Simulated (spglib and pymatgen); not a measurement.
Simulated powder pattern, Fe Kα, λ = 1.93735 Å (kinematic, ideal powder, no thermal factors, no anomalous dispersion; the 14 strongest lines at most, above 1 %, up to 2θ = 90°):

```
2θ (°)  I/Imax (%)
------  ----------
18.76           18
35.08           34
39.64           73
40.28           38
40.71           63
41.24           22
41.61           22
43.10          100
43.76           30
46.50           57
48.88           33
52.87           44
66.17           17
72.29           17
```

To which candidate does the pattern belong?
A) Ce2In8Ir, P4/mmm (No. 123), a = b = 4.7574 Å, c = 12.4403 Å, α = β = γ = 90.00°
B) Ce5Ge2Ir, Pnma (No. 62), a = 11.8841 Å, b = 8.7032 Å, c = 7.9911 Å, α = β = γ = 90.00°
C) CeIrPt, Imma (No. 74), a = 5.3908 Å, b = 5.4638 Å, c = 7.6970 Å, α = β = γ = 90.00°
D) Tb5(Ge5Ir2)2, P4/mbm (No. 127), a = b = 12.9687 Å, c = 4.3342 Å, α = β = γ = 90.00°

B, Ce5Ge2Ir, Pnma (No. 62), a = 11.8841 Å, b = 8.7032 Å, c = 7.9911 Å, α = β = γ = 90.00°

Other candidates: Ce2In8Ir, DFT-relaxed, Materials Project mp-1207157; CeIrPt, DFT-relaxed, Materials Project mp-1226519; Tb5(Ge5Ir2)2, DFT-relaxed, Materials Project mp-1200835.

Coordinates from mp-1214716 of the Materials Project (computed, not measured). By spglib and pymatgen, symprec 0.01 Å.
